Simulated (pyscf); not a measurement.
**Four-centre exchange: H₃Si–O–GeH₃ + hydrogen bromide (HBr) -> silanol (HO–SiH₃) + H₃Ge–Br**

Gas phase, singlet surface, charge 0. Bonds broken: O2–Ge3, Br10–H11. Bonds formed: O2–H11, Ge3–Br10. Single points on ωB97X-D3(BJ)/def2-SVP structures (PySCF, gas phase).

Transition state (Å):

```xyz
11

Si    -2.6434     0.3484    -0.5639
O     -1.2456     0.2021     0.4281
Ge     0.6759     0.1114    -0.0979
H     -2.7422    -0.8795    -1.3865
H     -3.7792     0.4781     0.3806
H     -2.4916     1.5564    -1.4102
H      1.3800    -1.2035     0.2144
H      0.1131    -0.0532    -1.5516
H      1.4368     1.4328    -0.1205
Br     0.5279     0.4762     2.5923
H     -1.1724     0.3542     1.4230
```

One imaginary mode, 93i cm⁻¹; descent along it reached the two sides named, in the forms told below.

| bond | change | reactant side (Å) | saddle | product side |
|---|---|---|---|---|
| O2–Ge3 | breaks | 1.798 | 1.994 | 3.2 |
| Br10–H11 | breaks | 1.442 | 2.067 | 2.6 |
| O2–H11 | forms | 1.817 | 1.009 | 0.966 |
| Ge3–Br10 | forms | 4.0 | 2.7 | 2.321 |

Electronic energies relative to the separated reactants (eV):

| level | barrier | reaction energy | reverse barrier |
|---|---|---|---|
| ωB97X-D3(BJ)/def2-TZVP | 0.34 | -0.51 | 0.85 |
| PBE/def2-TZVP | 0.32 | -0.52 | 0.83 |
| r²SCAN/def2-TZVP | 0.36 | -0.46 | 0.82 |
| B3LYP-D3(BJ)/def2-TZVP | 0.36 | -0.44 | 0.80 |
| PBE0-D3(BJ)/def2-TZVP | 0.29 | -0.51 | 0.80 |
| M06-2X/def2-TZVP | 0.31 | -0.41 | 0.72 |
| ωB97M-D3(BJ)/def2-TZVP | 0.42 | -0.45 | 0.87 |
| HF/def2-TZVP | 0.88 | -0.43 | 1.31 |

With ωB97M-D3(BJ)/def2-TZVP energies and thermal terms (ideal gas, 1 atm, RRHO with modes under 100 cm⁻¹ raised to 100, one conformer, R ln 2 for chiral ones without a mode under 150 cm⁻¹), in eV:

```tsv
T (K)	ΔH‡	ΔG‡	ΔH	ΔG
298	0.51	0.98	-0.38	-0.39
600	0.50	1.46	-0.39	-0.40
900	0.50	1.94	-0.41	-0.40
1200	0.51	2.42	-0.43	-0.39
```

On the reactant side the descent ends in a complex (not fully relaxed), 0.22 eV under the separated species and 0.56 eV under the saddle at ωB97X-D3(BJ)/def2-TZVP. On the product side the descent ends in a complex (not fully relaxed), 0.22 eV under the separated species and 1.07 eV under the saddle at ωB97X-D3(BJ)/def2-TZVP. This is the saddle that the search found; another between the same sides may lie lower. Elements up to Kr have no core potential and no relativistic terms here.
